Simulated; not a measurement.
The program is run on IrS₂ (Pnnm, 6 atoms in the cell), and the run fails. The aim is a self-consistent single point with DFT, PBEsol, plane waves, default PAW files made with PBE.

Cell that was meant: a = 4.6717 Å, b = 5.7018 Å, c = 3.5594 Å, α = 90.00°, β = 90.00°, γ = 90.00°.

Part of the input:

Input for the program:
```yaml
# IrS2
crystal:
  lattice:
    - [2.47216900, 0.00000000, 0.00000000]
    - [0.00000000, 3.01726300, 0.00000000]
    - [0.00000000, 0.00000000, 1.88357800]
  atoms:
    - { symbol: Ir, position: [0.00000000, 0.00000000, 0.00000000] }
    - { symbol: Ir, position: [0.50000000, 0.50000000, 0.50000000] }
    - { symbol: S, position: [0.20040000, 0.37870000, 0.00000000] }
    - { symbol: S, position: [0.70040000, 0.12130000, 0.50000000] }
    - { symbol: S, position: [0.29960000, 0.87870000, 0.50000000] }
    - { symbol: S, position: [0.79960000, 0.62130000, 0.00000000] }
kpoints:
  mp_grid: { grid: [5, 4, 6] }
hamiltonian:
```

Log, with long lists cut:

```
SCF iter   1: F=—  HF=-26680.053141 eV  |F-HF|=—  |Δ(HF+E_count)|=         —  Δρ=4.00e0  dr2=6.98e2  ethr=1.77e-3  ⟨swp⟩=19.9  Hψ=12622  notcnv=0
all-band conjugate gradients solve this SCF's bands
preconditioner: auto → LDOS
SCF iter   2: F=—  HF=-26363.711198 eV  |F-HF|=—  |Δ(HF+E_count)|=    3.16e2  S|Δr|=    0.00e0  Δρ=9.89e-1  dr2=8.56e1  ethr=1.77e-3  ⟨swp⟩=8.3  Hψ=7001  notcnv=0  defer=32
   [... lines left out ...]
SCF iter   6: F=—  HF=-26321.760150 eV  |F-HF|=—  |Δ(HF+E_count)|=   7.63e-4  S|Δr|=    0.00e0  Δρ=7.67e-4  dr2=1.18e-5  ethr=3.50e-6  ⟨swp⟩=2.7  Hψ=2297  notcnv=0  defer=32
SCF iter   7: F=—  HF=-26321.760146 eV  |F-HF|=—  |Δ(HF+E_count)|=   4.06e-6  S|Δr|=    0.00e0  Δρ=6.43e-5  dr2=1.38e-7  ethr=2.04e-8  ⟨swp⟩=3.7  Hψ=2747  notcnv=0  defer=32
SCF iter   8: F=-26321.760146 eV  HF=-26321.760146 eV  |F-HF|=4.73e-9  |Δ(HF+E_count)|=   1.36e-8  S|Δr|=    0.00e0  Δρ=9.85e-6  dr2=6.55e-9  ethr=1.72e-10  ⟨swp⟩=17.9  Hψ=8906  notcnv=0
Error: refused after 8 iterations: one_centre_occupation = 2.32e0 (threshold 2.00e0); read on the Ir atom at site 0 (counted from 0), in its partial waves of l = 1. The loop had accepted its state. The figure is how many electrons the atom's PAW partial-wave expansion lays in one spin orbital inside its sphere. Of a state that the partial waves describe, at an atom whose sphere does not reach far into another's, it is at most what a level can hold: about one, and more with the corrected tetrahedra; the threshold leaves room over one. Most likely the run has filled a ghost state, a level that the dataset's projectors bind and the atom lacks (a dataset that is sound under one [...]
```

### Question
Find the mistake and give the fix.

### Answer
The fault is this: lattice multiplied by the bohr radius once too often. Bohr and ångström differ by a factor of 1.89; the cell that the program reads is then far too large or far too small. To fix it, give the lengths in the unit that the key or card expects. The run ended without a result after 8 iterations.

An input that runs soundly differs in these lines (not the only fix; some lines may just follow from the change or write a value another way):
```diff
-    - [2.47216900, 0.00000000, 0.00000000]
-    - [0.00000000, 3.01726300, 0.00000000]
-    - [0.00000000, 0.00000000, 1.88357800]
+    - [4.67172200, 0.00000000, 0.00000000]
+    - [0.00000000, 5.70180000, 0.00000000]
+    - [0.00000000, 0.00000000, 3.55944700]
```

With that input, the run converged in 7 iterations: free energy E − TS (on the zero of these files) -27139.7046 eV; Fermi level (on the code's own zero) 14.69 eV; pressure 1.87 GPa; largest force (vector length) 1.190 eV/Å (DFT, PBEsol, plane waves, default PAW files made with PBE).

On the sound input: the starting cell was generated: these elements placed on a structure prototype, without a prior relaxation; it need not be a known phase or ordering of this composition. Spin-orbit coupling is off. Spin polarisation is off. Forces in this geometry exceed 1 eV/Å. The program's pressure includes its estimate of the finite-basis (Pulay) stress.
